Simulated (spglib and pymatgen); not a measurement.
# K2NaInP2 in Ibam

```cif
data_In4K8Na4P8
_chemical_formula_sum 'K8 Na4 In4 P8'
_space_group_name_H-M_alt 'Ibam'
_space_group_IT_number 72
_space_group_name_Hall '-I 2 2c'
_cell_length_a 6.68227
_cell_length_b 15.04334
_cell_length_c 6.69293
_cell_angle_alpha 90.000
_cell_angle_beta 90.000
_cell_angle_gamma 90.000
loop_
_atom_site_label
_atom_site_type_symbol
_atom_site_symmetry_multiplicity
_atom_site_Wyckoff_symbol
_atom_site_fract_x
_atom_site_fract_y
_atom_site_fract_z
_atom_site_occupancy
K1 K 8 j 0.26176 0.32269 0.00000 1
Na1 Na 4 a 0.00000 0.00000 0.25000 1
In1 In 4 b 0.00000 0.50000 0.25000 1
P1 P 8 j 0.28480 0.09922 0.00000 1
```

Question: Do the factor-group analysis of the Γ-point phonons.

Answer: Point group mmm, 12 atoms in the primitive cell, 36 modes. Γ = 4Ag + 6B1g + 4B2g + 4B3g + 2Au + 4B1u + 6B2u + 6B3u. Acoustic: B1u + B2u + B3u. IR active: 3B1u + 5B2u + 5B3u. Raman active: 4Ag + 6B1g + 4B2g + 4B3g. Silent: 2Au. (Labels as in phonopy's character tables, standard setting.)

The structure is the DFT-relaxed one (GGA, GGA+U or r2SCAN) of Materials Project entry mp-21511. Analysis: spglib and pymatgen, 0.01 Å.
